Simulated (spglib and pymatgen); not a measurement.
Space group C2/m (No. 12); a = 9.258 Å, b = 3.471 Å, c = 6.607 Å, α = 90.00°, β = 110.93°, γ = 90.00°

| atom | site | symmetry | x | y | z |
|---|---|---|---|---|---|
| V | 4i | m | 0.1966 | 0.5000 | 0.1611 |
| Co | 2d | 2/m | 0.0000 | 0.5000 | 0.5000 |
| O | 4i | m | 0.1923 | 0.0000 | 0.0645 |
| O | 4i | m | 0.0382 | 0.5000 | 0.2313 |
| O | 4i | m | 0.1487 | 0.0000 | 0.6071 |

### Question
Treat the ions as point charges V +5, Co +2, O -2: what are the Madelung potentials and the lattice sum per formula unit?

### Answer
Ewald energy -458.03 eV per V2CoO6 (-44193 kJ/mol). Potentials: V (4i) -52.64 V, Co (2d) -29.96 V, O (4i at 0.192, 0.000, 0.065) 33.40 V, O (4i at 0.038, 0.500, 0.231) 25.45 V, O (4i at 0.149, 0.000, 0.607) 23.58 V (zero of potential: the cell average). This is the point-charge term alone, without repulsion, polarisation or covalency.

Coordinates from mp-19311 of the Materials Project (computed, not measured). By spglib and pymatgen, symprec 0.01 Å.
